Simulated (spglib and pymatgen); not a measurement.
The cell below is in an arbitrary setting: basis, origin, orientation and order of atoms are not standard.

```
SbI3
1.0
   -3.06621    -4.83583    -4.97887
    8.28544    -7.62816     2.30645
   -0.41451     3.48525    13.01587
I Sb
12 4
Direct
  0.29433   0.51535   0.29769
  0.99441   0.31935   0.44659
  0.96456   0.66805   0.42719
  0.14885   0.21795   0.04591
  0.49441   0.71795   0.94659
  0.34893   0.01535   0.69481
  0.64885   0.81935   0.54591
  0.46456   0.36925   0.92719
  0.79433   0.52195   0.79769
  0.17870   0.86925   0.06531
  0.67870   0.16805   0.56531
  0.84893   0.02195   0.19481
  0.35018   0.43451   0.07147
  0.79308   0.10279   0.42103
  0.85018   0.60279   0.57147
  0.29308   0.93451   0.92103
```

Problem. Reduce this cell to its standard setting and name the space group.

Solution. Monoclinic, point group 2/m, Pearson symbol mP16; the primitive cell holds 16 atoms. Sites, in one of the equivalent choices of origin:

Space group P2₁/c (No. 14); a = 7.588 Å, b = 11.496 Å, c = 8.862 Å, α = γ = 90.00°, β = 109.83°

| atom | site | symmetry | x | y | z |
|---|---|---|---|---|---|
| Sb | 4e | 1 | 0.0467 | 0.1659 | 0.1748 |
| I | 4e | 1 | 0.2224 | 0.9493 | 0.2003 |
| I | 4e | 1 | 0.3287 | 0.2533 | 0.4486 |
| I | 4e | 1 | 0.2120 | 0.6006 | 0.1809 |

Structure: Materials Project mp-569224, relaxed with DFT. By spglib and pymatgen, symprec 0.01 Å.
